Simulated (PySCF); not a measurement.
One ligand Y is varied and pulled off as a radical: Zn(NH2)1–Y. All species are isolated molecules in the gas phase. One relaxed conformer stands for each flexible species; it need not be the lowest. Multiplicities are imposed; where one is given, others were not computed. Strings in code marks are SMILES.

The HOMO–LUMO gap from two functionals at the same geometries (TPSS-D3(BJ)/def2-SVP), both in PySCF: PBE-D3(BJ)/def2-TZVP and TPSSh-D3(BJ)/def2-TZVP. 

```
species                           PBE-D3(BJ)/def2-TZVP (eV)  TPSSh-D3(BJ)/def2-TZVP (eV)
--------------------------------  -------------------------  ---------------------------
Y = Cl ([Zn(NH2)(Cl)])                                 4.26                         5.35
Y = F ([Zn(NH2)(F)])                                   4.29                         5.40
Y = Br ([Zn(NH2)(Br)])                                 4.18                         5.26
Y = OH ([Zn(NH2)(OH)])                                 4.23                         5.30
Y = NH2                                                4.30                         5.34
Y = CH3 ([Zn(NH2)(CH3)])                               4.55                         5.57
Y = OCH3                                               4.18                         5.30
Y = N(CH3)2 ([Zn(NH2)(N(CH3)2)])                       3.29                         4.33
Y = SH ([Zn(NH2)(SH)])                                 4.35                         5.42
```

Over these rows, drawn at random from the members with no instability flagged (it was tested for open shells, ions and some series alone), PBE minus TPSSh-D3(BJ): mean -1.07 eV, from -1.12 eV to -1.02 eV.
